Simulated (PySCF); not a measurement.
Gas-phase reaction: AlO + H = AlOH

Energies from PySCF, thermal terms from the rigid-rotor harmonic-oscillator model, ideal gas at 1 bar. 'Table' is the NASA 1993 thermochemical table (part measured, part estimated). S°(298 K) at PBE0/def2-TZVP differs from the NASA 1993 table for AlOH (+24 J/mol/K); whether the harmonic model or the table's entry is off was not settled. † marks an energy on the PBE0/def2-TZVP geometry and frequencies. Open shells (unrestricted): AlO (multiplicity 2), H (multiplicity 2); the rest are closed-shell singlets. B3LYP is the form with VWN-RPA correlation. The harmonic model lacks anharmonicity and excited electronic states, which grow with temperature; levels with a mode under 35 cm⁻¹ are left out. Soft modes under 120 cm⁻¹ make the harmonic entropy rough for AlOH. The table's entry may be an old estimate for AlO, AlOH (not checked at source).

log10 K (1 bar standard state):

| T (K) | table | B3LYP/def2-TZVP† | BLYP/def2-TZVP† | M06-2X/def2-TZVP† | r2SCAN/def2-TZVP† | ωB97M-V/def2-TZVP† |
|---|---|---|---|---|---|---|
| 500 | 42.4 | 42.9 | 39.9 | 45.5 | 40.9 | 45.4 |
| 600 | 34.2 | 35.0 | 32.5 | 37.1 | 33.3 | 37.0 |
| 1000 | 17.8 | 19.0 | 17.5 | 20.2 | 18.0 | 20.2 |
| 1600 | 8.4 | 10.0 | 9.0 | 10.7 | 9.3 | 10.7 |
| 2000 | 5.3 | 6.9 | 6.2 | 7.6 | 6.4 | 7.6 |
Ten kJ in ΔG° is worth 1.04 decades in K at 500 K and 0.26 at 2000 K.
